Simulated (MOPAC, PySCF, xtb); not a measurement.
Stepwise substitution at one centre (Ga N(CH3)2-I). Gas-phase values, no solvent. One relaxed conformer stands for each flexible species; it need not be the lowest. Strings in code marks are SMILES.

Quantity: redistribution energy (mixed species minus the weighted end members), in kJ/mol. Semi-empirical values (MOPAC) are differences of heats of formation.

Level 1: B3LYP/LANL2DZ // PBE0-D3(BJ)/def2-SVP (PySCF)
Level 2: AM1 // PBE0-D3(BJ)/def2-SVP (MOPAC)
Level 3: GFN2-xTB (xtb)
Level 4: PM6 // PBE0-D3(BJ)/def2-SVP (MOPAC)

```csv
species,level 2,level 3,level 4
"1 of 3 N(CH3)2 replaced by I: `C[N]([Ga]([I])[N](C)C)C` (C–N–Ga–I torsion -16°, I–Ga–N–C torsion 161°)",-8.17,-24.44,-29.69
2 of 3 N(CH3)2 replaced by I: `C[N](C)[Ga]([I])[I]` (C–N–Ga–I torsion 0°),-20.37,-24.86,-41.16
```

### Question
What does level 1 give for each?

### Answer

- 1 of 3 N(CH3)2 replaced by I: `C[N]([Ga]([I])[N](C)C)C` (C–N–Ga–I torsion -16°, I–Ga–N–C torsion 161°): -21.24
- 2 of 3 N(CH3)2 replaced by I: `C[N](C)[Ga]([I])[I]` (C–N–Ga–I torsion 0°): -27.08
